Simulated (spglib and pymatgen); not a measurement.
Total pair distribution g(r) of the ideal crystal, all pairs weighted alike, broadened by a Gaussian of σ = 0.08 Å:

(r (Å), g(r)): (1.4, 0.00); (1.5, 0.03); (1.6, 0.50); (1.7, 1.78); (1.8, 1.81); (1.9, 0.78); (2.0, 0.14); (2.1, 0.19); (2.2, 0.95); (2.3, 1.83); (2.4, 1.48); (2.5, 0.67); (2.6, 1.34); (2.7, 2.39); (2.8, 1.84); (2.9, 1.14); (3.0, 0.76); (3.1, 0.79); (3.2, 0.75); (3.3, 0.44); (3.4, 0.29); (3.5, 0.75); (3.6, 0.92); (3.7, 0.96); (3.8, 0.96); (3.9, 1.24); (4.0, 1.33); (4.1, 0.87); (4.2, 0.72); (4.3, 0.67); (4.4, 0.61); (4.5, 1.24); (4.6, 1.68); (4.7, 1.57); (4.8, 1.45); (4.9, 1.27); (5.0, 0.73); (5.1, 0.38); (5.2, 0.52); (5.3, 0.82); (5.4, 1.07); (5.5, 1.31); (5.6, 1.37); (5.7, 1.37); (5.8, 1.32); (5.9, 0.98); (6.0, 0.61)

Q: Which structure gives this pair distribution?
(A) LuB4Os, Pbam (No. 55), a = 5.8976 Å, b = 11.4038 Å, c = 3.5282 Å, α = β = γ = 90.00°
(B) Lu(Al5Os)2, Cmcm (No. 63), a = 9.0296 Å, b = 10.1606 Å, c = 9.0489 Å, α = β = γ = 90.00°
(C) Y3(B3Os4)2, Fmmm (No. 69), a = 5.5252 Å, b = 9.5793 Å, c = 17.6825 Å, α = β = γ = 90.00°
(D) LuB2Os3, P6/mmm (No. 191), a = b = 5.5197 Å, c = 3.0314 Å, α = β = 90.00°, γ = 120.00°

A: A, LuB4Os, Pbam (No. 55), a = 5.8976 Å, b = 11.4038 Å, c = 3.5282 Å, α = β = γ = 90.00°

Other candidates: Y3(B3Os4)2, DFT-relaxed, Materials Project mp-571209; Lu(Al5Os)2, DFT-relaxed, Materials Project mp-1192563; LuB2Os3, DFT-relaxed, Materials Project mp-2880.

Coordinates from mp-973529 of the Materials Project (computed, not measured). By spglib and pymatgen, symprec 0.01 Å.
